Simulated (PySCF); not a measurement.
Gas-phase reaction: 2 TaCl₅ + 3 N₂H₂ ⇌ 2 TaCl₄NH₂ + 2 HCl + 2 N₂

Method: PySCF energies plus ideal-gas RRHO corrections (1 bar). † marks an energy on the PBE0/def2-TZVP geometry and frequencies; other levels use their own. All species are closed-shell singlets. Ta: scalar-relativistic def2 core potential, no spin-orbit coupling. TaCl₄NH₂: computed as isolated molecules; such fragments, hydroxides, amides, oligomers or adducts are transient or little studied in the gas. The harmonic model lacks anharmonicity and excited electronic states, which grow with temperature; levels with a mode under 35 cm⁻¹ are left out. Soft modes under 120 cm⁻¹ make the harmonic entropy rough for TaCl₅, TaCl₄NH₂.

```json
[
 {"level": "BLYP/def2-TZVP†", "ΔE electronic, kJ": "-581", "ΔH°(298 K), kJ": "-605", "ΔS°(298 K), J/K": "113", "ΔG°(1200 K), kJ": "-764"},
 {"level": "HF/def2-TZVP†", "ΔE electronic, kJ": "-724", "ΔH°(298 K), kJ": "-747", "ΔS°(298 K), J/K": "113", "ΔG°(1200 K), kJ": "-906"},
 {"level": "PBE/def2-TZVP†", "ΔE electronic, kJ": "-550", "ΔH°(298 K), kJ": "-574", "ΔS°(298 K), J/K": "113", "ΔG°(1200 K), kJ": "-732"},
 {"level": "PBE0/def2-TZVP", "ΔE electronic, kJ": "-584", "ΔH°(298 K), kJ": "-607", "ΔS°(298 K), J/K": "113", "ΔG°(1200 K), kJ": "-766"},
 {"level": "ωB97X-V/def2-TZVP†", "ΔE electronic, kJ": "-621", "ΔH°(298 K), kJ": "-645", "ΔS°(298 K), J/K": "113", "ΔG°(1200 K), kJ": "-803"}
]
```
ΔH° is lowest at HF/def2-TZVP† and highest at PBE/def2-TZVP†. No reference value is set beside these.
